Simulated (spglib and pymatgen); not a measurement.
Simulated powder pattern, Cu Kα, λ = 1.54184 Å (kinematic, ideal powder, no thermal factors, no anomalous dispersion; the 14 strongest lines at most, above 1 %, up to 2θ = 90°):

```json
[
 {"2θ (°)": "32.34", "I/Imax (%)": "100"},
 {"2θ (°)": "46.39", "I/Imax (%)": "89"},
 {"2θ (°)": "57.69", "I/Imax (%)": "24"},
 {"2θ (°)": "67.70", "I/Imax (%)": "14"},
 {"2θ (°)": "77.04", "I/Imax (%)": "30"},
 {"2θ (°)": "86.04", "I/Imax (%)": "29"}
]
```

Problem. Pick the candidate that matches the pattern.
(A) SiRh, P2₁/c (No. 14), a = 4.5652 Å, b = 4.5675 Å, c = 5.5952 Å, α = γ = 90.00°, β = 114.79°
(B) Be3Rh, P6₃/mmc (No. 194), a = b = 4.8089 Å, c = 3.7434 Å, α = β = 90.00°, γ = 120.00°
(C) GeRh2, Pnma (No. 62), a = 5.4990 Å, b = 4.0126 Å, c = 7.5842 Å, α = β = γ = 90.00°
(D) BeRh, Pm-3m (No. 221), a = b = c = 2.7679 Å, α = β = γ = 90.00°

Solution. D, BeRh, Pm-3m (No. 221), a = b = c = 2.7679 Å, α = β = γ = 90.00°

Other candidates: SiRh, DFT-relaxed, Materials Project mp-2287; Be3Rh, DFT-relaxed, Materials Project mp-864894; GeRh2, DFT-relaxed, Materials Project mp-22585.

Coordinates from mp-11276 of the Materials Project (computed, not measured). By spglib and pymatgen, symprec 0.01 Å.
